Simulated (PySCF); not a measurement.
Gas-phase reaction: 2 SiF2(OH)2 + 2 SiH → O + (H2SiO)3 + SiF4

Method: PySCF energies (xtb for GFN2) plus ideal-gas RRHO corrections (1 bar). † marks an energy on the PBE0/def2-TZVP geometry and frequencies; other levels use their own. CCSD(T) freezes the core. 6-31G* has spherical d functions here. Open shells (unrestricted): SiH (multiplicity 2), O (multiplicity 3); the rest are closed-shell singlets. GFN2 has no spin-polarisation term. Spin-orbit splitting is ignored; it lowers the true energy and changes the entropy of SiH, O. B3LYP is the form with VWN-RPA correlation. SiF2(OH)2, (H2SiO)3: computed as isolated molecules; such fragments, hydroxides, amides, oligomers or adducts are transient or little studied in the gas. CCSD(T) isn't extrapolated to the basis-set limit.

```json
[
 {"level": "B3LYP/6-31G*", "ΔH°(298 K), kJ": "…"},
 {"level": "CCSD(T)/def2-SVP†", "ΔH°(298 K), kJ": "-334"},
 {"level": "GFN2-xTB", "ΔH°(298 K), kJ": "-254"},
 {"level": "PBE/def2-SVP", "ΔH°(298 K), kJ": "…"},
 {"level": "PBE/def2-TZVP†", "ΔH°(298 K), kJ": "-281"}
]
```

Question: What belongs in the gaps?

Answer: 
- B3LYP/6-31G*, ΔH°(298 K), kJ: -344
- PBE/def2-SVP, ΔH°(298 K), kJ: -275
